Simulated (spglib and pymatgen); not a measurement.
Sc2B6Ir: orthorhombic, a = 8.9154 Å, b = 11.2104 Å, c = 3.4694 Å, α = 90.00°, β = 90.00°, γ = 90.00°.

Task: Give the spacings of the planes (2 -2 1) and (2 1 -1) and the angle between them.

Result: d(2 -2 1) = 2.460 Å, d(2 1 -1) = 2.660 Å, angle between normals 108.6°; both lie in the zone [146].

Task: Give the spacings of the planes (3 -1 2) and (130) and the angle between them.

Result: d(3 -1 2) = 1.485 Å, d(130) = 3.446 Å, angle between normals 85.9°; both lie in the zone [-3 1 5].

Task: Give the spacings of the planes (-1 3 -2) and (223) and the angle between them.

Result: d(-1 3 -2) = 1.549 Å, d(223) = 1.098 Å, angle between normals 144.0°; both lie in the zone [13 -1 -8].

Structure: Materials Project mp-1209019, relaxed with DFT. (spglib and pymatgen; tolerance 0.01 Å.)
